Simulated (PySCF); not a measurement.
Gas-phase reaction: F + CH3F + CH → CH3CHF2

Computed with PySCF (xtb for GFN2) and rigid-rotor harmonic-oscillator thermochemistry at 1 bar. † marks an energy on the PBE0/def2-TZVP geometry and frequencies; other levels use their own. Open shells (unrestricted): F (multiplicity 2), CH (multiplicity 2); the rest are closed-shell singlets. GFN2 has no spin-polarisation term. Spin-orbit splitting is ignored; it lowers the true energy and changes the entropy of F, CH. B3LYP is the form with VWN-RPA correlation. Warning, spin contamination: CH (B3LYP/def2-TZVP†, BLYP/def2-TZVP†, r2SCAN/def2-TZVP†).

GFN2-xTB gives ΔH°(298 K) = -1013 kJ.

### Question
What do BLYP/def2-TZVP†, B3LYP/def2-TZVP†, r2SCAN/def2-TZVP† give?

### Answer
BLYP/def2-TZVP†: -923 kJ; B3LYP/def2-TZVP†: -922 kJ; r2SCAN/def2-TZVP†: -961 kJ. For scale, ΔH°(298 K) is -1013 kJ at this level, -951 kJ at ωB97M-V/def2-TZVP†, and runs from -1166 to -922 kJ over the 14 levels computed († marks an energy on the PBE0/def2-TZVP geometry).
